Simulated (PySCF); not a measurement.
Gas-phase reaction: 2 Si2H5 + C2H6 = 4 SiH3 + C2H4

Energies from PySCF (xtb for GFN2), thermal terms from the rigid-rotor harmonic-oscillator model, ideal gas at 1 bar. † marks an energy on the PBE0/def2-TZVP geometry and frequencies; other levels use their own. 6-31G* has spherical d functions here. Open shells (unrestricted): Si2H5 (multiplicity 2), SiH3 (multiplicity 2); the rest are closed-shell singlets. GFN2 has no spin-polarisation term. B3LYP is the form with VWN-RPA correlation. Si2H5: computed as isolated molecules; such fragments, hydroxides, amides, oligomers or adducts are transient or little studied in the gas. The harmonic model lacks anharmonicity and excited electronic states, which grow with temperature; levels with a mode under 35 cm⁻¹ are left out. Internal rotation in Si2H5, C2H6 is treated as a harmonic vibration of one conformer, which makes the entropy rough.

ΔH° and ΔS° at 298 K: B3LYP/6-31G* 451 kJ, 276 J/K; B3LYP/def2-TZVP† 430 kJ, 275 J/K; BLYP/def2-TZVP† 409 kJ, 275 J/K; GFN2-xTB 440 kJ, 275 J/K.

Question: With the heat capacities included, give log10 K (1 bar) at 500, 600, 1200, 1400, 1800 K from B3LYP/6-31G*, B3LYP/def2-TZVP†, BLYP/def2-TZVP†, GFN2-xTB.

Answer: 
| T (K) | B3LYP/6-31G* | B3LYP/def2-TZVP† | BLYP/def2-TZVP† | GFN2-xTB |
|---|---|---|---|---|
| 500 | -32.8 | -30.6 | -28.3 | -31.6 |
| 600 | -24.9 | -23.1 | -21.3 | -23.9 |
| 1200 | -5.6 | -4.7 | -3.8 | -5.0 |
| 1400 | -2.9 | -2.2 | -1.4 | -2.4 |
| 1800 | 0.6 | 1.2 | 1.8 | 1.1 |
